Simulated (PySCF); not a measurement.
Gas-phase reaction: 2 AlH(CH₃)₂ + AlH + CH₃C(CH₃)₂CH₃ ⇌ 3 Al(CH₃)₃

Energies from PySCF, thermal terms from the rigid-rotor harmonic-oscillator model, ideal gas at 1 bar. † marks an energy on the PBE0/def2-TZVP geometry and frequencies. MP2 freezes the core. All species are closed-shell singlets. B3LYP is the form with VWN-RPA correlation. Methyl groups turn as free rotors in AlH(CH₃)₂, Al(CH₃)₃. AlH(CH₃)₂: computed as isolated molecules; such fragments, hydroxides, amides, oligomers or adducts are transient or little studied in the gas. MP2 isn't extrapolated to the basis-set limit; its ΔH°(298 K) is -224.0 kJ in def2-SVP and -276.3 kJ in def2-TZVPP. The harmonic model lacks anharmonicity and excited electronic states, which grow with temperature; levels with a mode under 35 cm⁻¹ are left out. Internal rotation in CH₃C(CH₃)₂CH₃ is treated as a harmonic vibration of one conformer, which makes the entropy rough.

ΔH° and ΔS° at 298 K: B3LYP/def2-TZVP† -272 kJ, -71 J/K; BLYP/def2-TZVP† -272 kJ, -71 J/K; M06-2X/def2-TZVP† -288 kJ, -71 J/K; MP2/def2-SVP† -224 kJ, -71 J/K; MP2/def2-TZVPP† -276 kJ, -71 J/K.

Q: With the heat capacities included, give log10 K (1 bar) at 600, 1200, 1400, 1600, 2500 K from B3LYP/def2-TZVP†, BLYP/def2-TZVP†, M06-2X/def2-TZVP†, MP2/def2-SVP†, MP2/def2-TZVPP†.

A: 
```csv
T (K),B3LYP/def2-TZVP†,BLYP/def2-TZVP†,M06-2X/def2-TZVP†,MP2/def2-SVP†,MP2/def2-TZVPP†
600,20.0,20.1,21.4,15.9,20.4
1200,8.3,8.3,9.0,6.2,8.5
1400,6.6,6.6,7.2,4.8,6.7
1600,5.3,5.3,5.8,3.7,5.4
2500,2.0,2.0,2.3,1.0,2.1
```
